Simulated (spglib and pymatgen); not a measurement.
## Ba2CuHgO4 in P4/mmm

Space group P4/mmm (No. 123); a = 3.934 Å, b = 3.934 Å, c = 9.828 Å, α = 90.00°, β = 90.00°, γ = 90.00°

```tsv
atom	site	symmetry	x	y	z
Ba	2h	4mm	0.5000	0.5000	0.3044
Cu	1b	4/mmm	0.0000	0.0000	0.5000
Hg	1a	4/mmm	0.0000	0.0000	0.0000
O	2g	4mm	0.0000	0.0000	0.2050
O	2e	mmm.	0.0000	0.5000	0.5000
```

Q: How many optical modes are there at Γ, of which symmetry, and which show in IR and Raman spectra?

A: Point group 4/mmm, 8 atoms in the primitive cell, 24 modes. Γ = 2A1g + 2Eg + 5A2u + B2u + 6Eu. Acoustic: A2u + Eu. IR active: 4A2u + 5Eu. Raman active: 2A1g + 2Eg. Silent: B2u. (Labels as in phonopy's character tables, standard setting.)

Structure: Materials Project mp-6562, relaxed with DFT. Worked out with spglib and pymatgen to 0.01 Å.
